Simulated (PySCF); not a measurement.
cyanogen (C2N2), singlet, at a GFN2-xTB geometry; BLYP/pcseg-1 run with PySCF.

Here is a job for PySCF.
```python
from pyscf import gto, scf, dft

mol = gto.M(
    atom='''
N    -0.000000   -0.000000   -1.835109
C    -0.000000   -0.000000   -0.689099
C     0.000000    0.000000    0.689099
N     0.000000    0.000000    1.835109
''',
    basis='pcseg-1',
    charge=0,
    spin=0,
    verbose=4,
)

mf = dft.RKS(mol)
mf.xc = 'blyp'
mf.kernel()
```

It wrote (shortened):

```
PySCF version 2.14.0

[INPUT] verbose = 4
[INPUT] num. atoms = 4
[INPUT] num. electrons = 26
[INPUT] charge = 0
[INPUT] spin (= nelec alpha-beta = 2S) = 0
[INPUT] symmetry False subgroup None
[INPUT] Mole.unit = angstrom
[INPUT] Symbol           X                Y                Z      unit          X                Y                Z       unit  Magmom
[INPUT]  1 N      0.000000000000   0.000000000000  -1.835109000000 AA    0.000000000000   0.000000000000  -3.467853418724 Bohr   0.0
[INPUT]  2 C      0.000000000000   0.000000000000  -0.689099000000 AA    0.000000000000   0.000000000000  -1.302208382712 Bohr   0.0
[INPUT]  3 C      0.000000000000   0.000000000000   0.689099000000 AA    0.000000000000   0.000000000000   1.302208382712 Bohr   0.0
[INPUT]  4 N      0.000000000000   0.000000000000   1.835109000000 AA    0.000000000000   0.000000000000   3.467853418724 Bohr   0.0

nuclear repulsion = 77.2849163188434
number of shells = 12
number of NR pGTOs = 100
number of NR cGTOs = 56
basis = pcseg-1
ecp = {}

******** <class 'pyscf.dft.rks.RKS'> ********
method = RKS
initial guess = minao
damping factor = 0
level_shift factor = 0
DIIS = <class 'pyscf.scf.diis.CDIIS'>
diis_start_cycle = 1
diis_space = 8
diis_damp = 0
SCF conv_tol = 1e-09
SCF conv_tol_grad = None
SCF max_cycles = 50
direct_scf = True
direct_scf_tol = 1e-13
XC library pyscf.dft.libxc version 7.1.2
    S. Lehtola, C. Steigemann, M. J. T. Oliveira, and M. A. L. Marques,  SoftwareX 7, 1–5 (2018)
XC functionals = blyp
    A. D. Becke,  Phys. Rev. A 38, 3098 (1988)
    C. Lee, W. Yang, and R. G. Parr,  Phys. Rev. B 37, 785 (1988)
    B. Miehlich, A. Savin, H. Stoll, and H. Preuss,  Chem. Phys. Lett. 157, 200 (1989)
radial grids:
    Treutler-Ahlrichs [JCP 102, 346 (1995); DOI:10.1063/1.469408] (M4) radial grids

becke partition: Becke, JCP 88, 2547 (1988); DOI:10.1063/1.454033
pruning grids: <function nwchem_prune>
grids dens level: 3
symmetrized grids: False
atomic radii adjust function: <function treutler_atomic_radii_adjust>
small_rho_cutoff = 0
Set gradient conv threshold to 3.16228e-05
Initial guess from minao.
tot grids = 56040
init E= -186.151427286242
  HOMO = -0.35033340840899  LUMO = -0.118244119008328  gap/eV = 6.31547
cycle= 1 E= -185.549740099434  delta_E= 0.602  |g|= 0.439  |ddm|= 2.71
  HOMO = -0.300928622533633  LUMO = -0.0970903226893872  gap/eV = 5.54672
cycle= 2 E= -185.133303323072  delta_E= 0.416  |g|= 1.44  |ddm|= 1.84
  HOMO = -0.329848042746896  LUMO = -0.114370073435126  gap/eV = 5.86345
cycle= 3 E= -185.595719008755  delta_E= -0.462  |g|= 0.0507  |ddm|= 1.27
  HOMO = -0.341580251904583  LUMO = -0.123631259302464  gap/eV = 5.93069
cycle= 4 E= -185.596293851998  delta_E= -0.000575  |g|= 0.0192  |ddm|= 0.0747
  HOMO = -0.338317783503764  LUMO = -0.120494044777654  gap/eV = 5.92729
cycle= 5 E= -185.596397303284  delta_E= -0.000103  |g|= 0.00142  |ddm|= 0.022
  HOMO = -0.338428121698892  LUMO = -0.120676010944849  gap/eV = 5.92534
cycle= 6 E= -185.59639784986  delta_E= -5.47e-07  |g|= 0.000217  |ddm|= 0.00164
  HOMO = -0.338411164335029  LUMO = -0.120655404728791  gap/eV = 5.92544
cycle= 7 E= -185.596397860876  delta_E= -1.1e-08  |g|= 1.19e-05  |ddm|= 0.000465
  HOMO = -0.338411691865665  LUMO = -0.120655753947989  gap/eV = 5.92544
cycle= 8 E= -185.596397860907  delta_E= -3.14e-11  |g|= 1.03e-06  |ddm|= 6.89e-06
  HOMO = -0.338411665466498  LUMO = -0.120655705147453  gap/eV = 5.92544
Extra cycle  E= -185.596397860904  delta_E= 2.61e-12  |g|= 3.74e-06  |ddm|= 4.06e-06
converged SCF energy = -185.596397860904
```
